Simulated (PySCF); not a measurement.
Species: C2H2ClF3 (charge 0, singlet). SMILES: FC(F)(F)CCl
Coordinates optimised at B3LYP-D3(BJ)/def2-TZVP (unnamed code):
```xyz
8

C     -0.7468    -0.5363    -0.3693
C      0.7252    -0.2391    -0.1612
F      1.0808     0.9542    -0.6575
F      1.4501    -1.1814    -0.8035
F      1.0751    -0.2701     1.1323
Cl    -1.7884     0.6567     0.4435
H     -0.9630    -1.5209     0.0362
H     -0.9583    -0.5146    -1.4348
```
Charge 0, spin multiplicity 1.

Dispersion corrections to the total energy (kcal/mol) from the dftd3 and dftd4 libraries through PySCF: D3(BJ) without and D4 with the three-body term, each with the damping fitted for the functional named.

| functional | D3(BJ) | D4 |
|---|---|---|
| B2GP-PLYP | -2.03 | -1.50 |
| BHLYP | -4.59 | -4.06 |
| PBE | -3.45 | [?] |
| B3LYP | -5.99 | [?] |
| r2SCAN | [?] | -0.88 |
| LC-wPBE | -3.14 | -4.02 |
| HSE06 | -2.13 | -2.79 |

### Question
What belongs in the gaps?

### Answer

- PBE, D4: -3.64
- B3LYP, D4: -5.86
- r2SCAN, D3(BJ): -0.91
